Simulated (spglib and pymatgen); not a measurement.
Total pair distribution g(r) of the ideal crystal, all pairs weighted alike, broadened by a Gaussian of σ = 0.08 Å:

```
r (Å) | g(r)
      2.9 |  0.00
      3.0 |  0.13
      3.1 | ######## 2.46
      3.2 | ############################## 9.75
      3.3 | ######################### 8.13
      3.4 | #### 1.42
      3.5 |  0.05
      3.6 |  0.00
      3.7 |  0.00
      3.8 |  0.00
      3.9 |  0.00
      4.0 |  0.00
      4.1 |  0.00
      4.2 |  0.00
      4.3 |  0.01
      4.4 | # 0.20
      4.5 | ##### 1.61
      4.6 | ######## 2.67
      4.7 | ### 0.93
      4.8 |  0.07
      4.9 |  0.00
      5.0 |  0.00
      5.1 |  0.00
      5.2 |  0.00
      5.3 |  0.00
      5.4 | # 0.21
      5.5 | ######## 2.66
      5.6 | ###################### 7.18
      5.7 | ############# 4.07
      5.8 | # 0.48
      5.9 |  0.01
      6.0 |  0.00
```

Problem. To which candidate does the pair distribution belong?
A) InBi, F-43m (No. 216), a = b = c = 6.7671 Å, α = β = γ = 90.00°
B) TmIn3, Pm-3m (No. 221), a = b = c = 4.5853 Å, α = β = γ = 90.00°
C) Tm2In, P6₃/mmc (No. 194), a = b = 5.2845 Å, c = 6.6298 Å, α = β = 90.00°, γ = 120.00°
D) TmIr, Pm-3m (No. 221), a = b = c = 3.3566 Å, α = β = γ = 90.00°

Solution. B, TmIn3, Pm-3m (No. 221), a = b = c = 4.5853 Å, α = β = γ = 90.00°

Other candidates: TmIr, DFT-relaxed, Materials Project mp-11483; Tm2In, DFT-relaxed, Materials Project mp-21486; InBi, DFT-relaxed, Materials Project mp-1001833.

Coordinates from mp-21177 of the Materials Project (computed, not measured). By spglib and pymatgen, symprec 0.01 Å.
